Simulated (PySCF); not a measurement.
Gas-phase reaction: BF₂ + 2 BH₃ ⇌ 3 BH₂ + F₂

Computed with PySCF (xtb for GFN2) and rigid-rotor harmonic-oscillator thermochemistry at 1 bar. 'Table' is the NASA 1993 thermochemical table (part measured, part estimated). After a fit of one offset per element over all species, the range-separated, M06-2X, PBE0/def2-QZVP and CCSD(T)/def2-TZVPP enthalpies, where run, lie to one side of the table for BF₂ (+92 kJ/mol), BH₂ (+121 kJ/mol): a fault of the table's entry, another state or a shared error of the levels is possible; this was not checked at source. S°(298 K) at PBE0/def2-TZVP differs from the NASA 1993 table for BH₂ (+14 J/mol/K); whether the harmonic model or the table's entry is off was not settled. † marks an energy on the PBE0/def2-TZVP geometry and frequencies; other levels use their own. CCSD(T) freezes the core. 6-31G* has spherical d functions here. Open shells (unrestricted): BF₂ (multiplicity 2), BH₂ (multiplicity 2); the rest are closed-shell singlets. GFN2 has no spin-polarisation term. B3LYP is the form with VWN-RPA correlation. For this reaction the table lies outside the span of B3LYP, CCSD(T), M06-2X, MP2, PBE0, r2SCAN, ωB97M-V, ωB97X-V in their largest bases here; which side is off was not settled. CCSD(T) isn't extrapolated to the basis-set limit; its ΔH°(298 K) is 1249.6 kJ in def2-SVP and 1252.5 kJ in def2-TZVPP. The harmonic model lacks anharmonicity and excited electronic states, which grow with temperature; levels with a mode under 35 cm⁻¹ are left out. The table's entry may be an old estimate for BF₂, BH₃, BH₂ (not checked at source).

```csv
level,"ΔH°(298 K), kJ",minus table,"ΔG°(1200 K), kJ"
table,979.1,-,818.0
B3LYP/6-31G*,1246.2,267.1,1042.5
B3LYP/def2-TZVP†,1247.4,268.3,1044.6
BLYP/def2-TZVP†,1217.3,238.2,1014.6
CCSD(T)/def2-SVP†,1249.6,270.5,1046.8
CCSD(T)/def2-TZVPP†,1252.5,273.4,1049.7
GFN2-xTB,1196.1,217.0,993.9
HF/6-31G*,1201.2,222.1,997.4
PBE0/def2-QZVP†,1249.3,270.2,1046.5
PBE0/def2-TZVP,1246.8,267.7,1044.0
ωB97X-V/def2-TZVP†,1261.5,282.4,1058.7
```
